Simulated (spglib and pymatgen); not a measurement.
## K2HoF5: one structure

Here is the system:

```
CELL_PARAMETERS angstrom
     10.71149     0.00000     0.00000
      0.00000     7.18552     0.00000
      0.00000     0.00000     6.54051
ATOMIC_POSITIONS crystal
  K  0.17136 0.49702 0.53480
  K  0.82864 0.50298 0.46520
  K  0.32864 0.50298 0.03480
  K  0.67136 0.49702 0.96520
  K  0.67136 0.00298 0.96520
  K  0.32864 0.99702 0.03480
  K  0.82864 0.99702 0.46520
  K  0.17136 0.00298 0.53480
  Ho 0.49738 0.75000 0.56513
  Ho 0.50262 0.25000 0.43487
  Ho 0.00262 0.25000 0.06513
  Ho 0.99738 0.75000 0.93487
  F  0.19277 0.75000 0.83818
  F  0.80723 0.25000 0.16182
  F  0.30723 0.25000 0.33818
  F  0.69277 0.75000 0.66182
  F  0.33371 0.75000 0.36865
  F  0.66629 0.25000 0.63135
  F  0.16629 0.25000 0.86865
  F  0.83371 0.75000 0.13135
  F  0.48741 0.75000 0.89612
  F  0.51259 0.25000 0.10388
  F  0.01259 0.25000 0.39612
  F  0.98741 0.75000 0.60388
  F  0.42338 0.03497 0.64739
  F  0.57662 0.96503 0.35261
  F  0.07662 0.96503 0.14739
  F  0.92338 0.03497 0.85261
  F  0.92338 0.46503 0.85261
  F  0.07662 0.53497 0.14739
  F  0.57662 0.53497 0.35261
  F  0.42338 0.46503 0.64739
```

Q: Reduce this cell to its standard setting and name the space group.

A: Orthorhombic, point group mmm, Pearson symbol oP32; the primitive cell holds 32 atoms. Sites, in one of the equivalent choices of origin:

Space group Pnma (No. 62); a = 10.7115 Å, b = 7.1855 Å, c = 6.5405 Å, α = β = γ = 90.00°

```tsv
atom	site	symmetry	x	y	z
K	8d	1	0.1714	0.0030	0.5348
Ho	4c	.m.	0.0026	0.2500	0.0651
F	4c	.m.	0.3072	0.2500	0.3382
F	4c	.m.	0.1663	0.2500	0.8687
F	4c	.m.	0.0126	0.2500	0.3961
F	8d	1	0.0766	0.5350	0.1474
```

Structure: Materials Project mp-1212022, relaxed with DFT. Worked out with spglib and pymatgen to 0.01 Å.
